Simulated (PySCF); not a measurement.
Gas-phase reaction: 2 N + 2 C3H6 (cyclic) ⇌ 2 NH3 + C6H6

Computed with PySCF and rigid-rotor harmonic-oscillator thermochemistry at 1 bar. Table values come from the NASA 1993 polynomials. † marks an energy on the PBE0/def2-TZVP geometry and frequencies; other levels use their own. Open shells (unrestricted): N (multiplicity 4); the rest are closed-shell singlets.

ωB97X-V/def2-TZVP† gives ΔH°(298 K) = -1029.3 kJ.

Q: What does PBE0/def2-TZVP give, and where does the table lie?

A: PBE0/def2-TZVP: -1041.3 kJ. Table: -1061.0 kJ.
